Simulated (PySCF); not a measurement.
Gas-phase reaction: SnF2 + SnBr4 → 2 SnBr2 + 2 F

Computed with PySCF and rigid-rotor harmonic-oscillator thermochemistry at 1 bar. † marks an energy on the PBE0/def2-TZVP geometry and frequencies; other levels use their own. MP2 freezes the core. Open shells (unrestricted): F (multiplicity 2, electronic degeneracy 6); the rest are closed-shell singlets. Spin-orbit splitting is ignored; it lowers the true energy and changes the entropy of F. B3LYP is the form with VWN-RPA correlation. Sn: scalar-relativistic def2 core potential, no spin-orbit coupling. Br: all electrons, no relativistic terms. MP2 isn't extrapolated to the basis-set limit; its ΔH°(298 K) is 758.0 kJ in def2-SVP and 799.2 kJ in def2-TZVPP. The harmonic model lacks anharmonicity and excited electronic states, which grow with temperature; levels with a mode under 35 cm⁻¹ are left out. Soft modes under 120 cm⁻¹ make the harmonic entropy rough for SnBr4, SnBr2.

| level | ΔE electronic, kJ | ΔH°(298 K), kJ | ΔS°(298 K), J/K | ΔG°(1600 K), kJ |
|---|---|---|---|---|
| B3LYP/def2-TZVP† | 717 | 711 | 282 | 265 |
| HF/def2-TZVP† | 487 | 481 | 282 | 35 |
| M06-2X/def2-TZVP† | 779 | 773 | 282 | 327 |
| MP2/def2-TZVPP† | 805 | 799 | 282 | 353 |
| PBE/def2-SVP | 752 | 746 | 280 | 304 |
| PBE0/def2-TZVP | 732 | 726 | 282 | 280 |
| r2SCAN/def2-TZVP† | 761 | 755 | 282 | 309 |
| ωB97X-V/def2-TZVP† | 780 | 774 | 282 | 328 |
ΔH° is lowest at HF/def2-TZVP† and highest at MP2/def2-TZVPP†. No reference value is set beside these.
